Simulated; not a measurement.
Worked example: self-consistent single point of Cd (P-3m1, 2 atoms in the cell) in the unnamed code.

Computed with PBE (plane waves, PAW; the unnamed code).

The change in words: lattice scaled by 0.98; basis.ecutrho_ratio: default → 12. Reference geometry:
```yaml
crystal:
  lattice:
    - [1.48553, -2.57301, 0.00000]
    - [1.48553, 2.57301, 0.00000]
    - [0.00000, 0.00000, 5.60314]
  atoms:
    - { symbol: Cd, position: [0.33333, 0.66667, 0.25892] }
    - { symbol: Cd, position: [0.66667, 0.33333, 0.75000] }
```

Reference input (self-consistent single point, DFT, PBE, plane waves, default PAW files): basis.ecutwfc = 420 eV; kpoints.mp_grid.grid = 13 13 6; hamiltonian.xc = pbe; hamiltonian.pseudopotentials = {kind: paw} (the program's default PAW files); scf.occupations.method = gaussian; scf.occupations.width = 0.1 eV. This run's input differs from it in these lines:

Input for the unnamed code:
```diff
@@ -2,5 +2,5 @@
   lattice:
-    - [1.485530, -2.573013, 0.000000]
-    - [1.485530, 2.573013, 0.000000]
-    - [0.000000, 0.000000, 5.603140]
+    - [1.455819, -2.521553, 0.000000]
+    - [1.455819, 2.521553, 0.000000]
+    - [0.000000, 0.000000, 5.491077]
   atoms:
@@ -10,2 +10,3 @@
   ecutwfc: 420.0
+  ecutrho_ratio: 12
 kpoints:
```

The program printed (abridged):

```
SCF iter   1: F=—  HF=-16508.800450 eV  |F-HF|=—  |Δ(HF+E_count)|=         —  Δρ=1.01e-3  dr2=5.26e-4  ethr=1.77e-3  ⟨swp⟩=5.5  Hψ=10249  notcnv=0
all-band conjugate gradients solve this SCF's bands
preconditioner: auto → Kerker (q_TF=auto, 2.725 Å⁻¹)
SCF iter   2: F=—  HF=-16508.800987 eV  |F-HF|=—  |Δ(HF+E_count)|=   5.36e-4  Δρ=6.73e-4  dr2=2.62e-4  ethr=1.31e-6  ⟨swp⟩=2.2  Hψ=4901  notcnv=0
SCF iter   3: F=—  HF=-16508.800953 eV  |F-HF|=—  |Δ(HF+E_count)|=   3.34e-5  Δρ=1.17e-4  dr2=9.13e-6  ethr=6.54e-7  ⟨swp⟩=2.8  Hψ=3969  notcnv=0
SCF iter   4: F=—  HF=-16508.800960 eV  |F-HF|=—  |Δ(HF+E_count)|=   6.95e-6  Δρ=3.28e-5  dr2=3.24e-7  ethr=2.28e-8  ⟨swp⟩=2.8  Hψ=3934  notcnv=0
iter 5 did not close the SCF: its close was put off for the readings that it lacked (scf_convergence_deferred on its scf_iter line)
SCF iter   5: F=-16508.800960 eV  HF=-16508.800960 eV  |F-HF|=4.88e-8  |Δ(HF+E_count)|=   1.88e-7  Δρ=1.04e-5  dr2=7.20e-8  ethr=8.10e-10  ⟨swp⟩=2.1  Hψ=4104  notcnv=0
SCF iter   6: F=-16508.800960 eV  HF=-16508.800960 eV  |F-HF|=9.12e-9  |Δ(HF+E_count)|=   8.27e-9  Δρ=4.43e-6  dr2=1.30e-8  ethr=1.80e-10  ⟨swp⟩=2.2  Hψ=9259  notcnv=0
SCF 1 converged in 6 iterations: F = -16508.800960 eV  dr2 = 1.30e-8
Free energy (F): -16508.800960 eV
Internal energy: -16508.798944 eV  (E = F + TS)
E sigma→0 (E₀):  -16508.799952 eV
Entropy (-TS):   -0.002017 eV (-1.008 meV/atom)
Fermi energy:    16.042883 eV
--- Forces (eV/Å), atoms counted from 1 ---
  atom   1  Cd    -0.00000000     0.00000000    -0.13963766
  atom   2  Cd     0.00000000    -0.00000000     0.13963766
--- Stress (GPa, compression-positive) ---
        9.244866       0.000000       0.000000
       -0.000000       9.244866       0.000000
        0.000000       0.000000       5.513431
  P = ⅓ Tr σ = 8.0011 GPa (80.011 kbar)
  The stress holds the Pulay correction. Without it, at fixed plane waves, as pw.x and ABINIT print it: P = 7.9300 GPa
```

The run converged in 6 iterations. Against the reference run the free energy rises by 43.4 meV/atom, the pressure goes from 3.34 to 8.00 GPa and the largest force goes from 0.103 to 0.140 eV/Å.

The starting cell has typed, rounded lattice constants, without a prior relaxation at this level. Its lattice was rescaled by up to half a per cent. One atom was moved a little off its site on purpose. For this run, on top of that: lattice scaled by 0.98. The unnamed code's pressure includes its estimate of the finite-basis (Pulay) stress.
